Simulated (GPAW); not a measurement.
Computed results, one entry a study.

```cif
data_cdte
_symmetry_space_group_name_H-M 'P6_3mc'
_symmetry_Int_Tables_number 186
_cell_length_a 4.6333
_cell_length_b 4.6333
_cell_length_c 7.6024
_cell_angle_alpha 90.000
_cell_angle_beta 90.000
_cell_angle_gamma 120.000
_cell_volume 141.34
loop_
_atom_site_label
_atom_site_type_symbol
_atom_site_symmetry_multiplicity
_atom_site_Wyckoff_symbol
_atom_site_fract_x
_atom_site_fract_y
_atom_site_fract_z
_atom_site_occupancy
Cd1 Cd 2 b 0.33333 0.66667 0.00036 1
Te1 Te 2 b 0.33333 0.66667 0.37464 1
_calc_subject 'CdTe (P6_3mc): G0W0 with GPAW, start to end'
_calc_method 'DFT, LDA, plane waves, PAW (and 1 further level or step)'
_calc_program 'GPAW 26.7.0'
_calc_settings_of_one_run 'cutoff 450 eV, GPAW PAW setups 1.2.1 data release, 3×3×2 k-mesh, nbands 917'
_calc_cost '4 runs, 2.8 min in all on 4 MPI ranks of Intel Xeon Platinum 8488C (Sapphire Rapids), shared host (the runs of this entry)'
_calc_notes 'The cell and positions are those that the Materials Project relaxed with its own functionals (PBE, PBE+U or r2SCAN), kept fixed. This is not the form that CdTe usually takes at ambient conditions. Limits: no spin-orbit coupling. Bands and cutoff are finite, so the gap is not at the basis limit. The miss can reach some tenths of an eV and take either sign; the mesh is an error of its own. The 3×3×2 mesh is coarse for this cell, which bears on the long-range parts of exchange and screening.'
_calc_lda_gap '0.43 eV, direct'
_calc_g0w0_gap_on_the_mesh '1.32 eV'
_calc_gw_settings '3×3×2 mesh, 421 bands, screening to 120 eV, Godby-Needs plasmon pole'
_calc_known_limits 'not at the basis limit; no spin-orbit coupling; coarse k mesh'
```

[Paths, hosts, dates, memory and timing lines, banners, echoed tables and standing remarks are left out of the program output.]

[Logs are printed without paths, hosts, clocks, repeated set-up lines and the standing remarks that a program may print on its own settings, such as how far it seeks lower states.]

[Runs of the session that timed out or met a known fault of the program may be left out.]

[Hosts, paths, dates, database ids (printed as entryN), source tags and the programs' standing remarks are cut or masked in the printed files.]
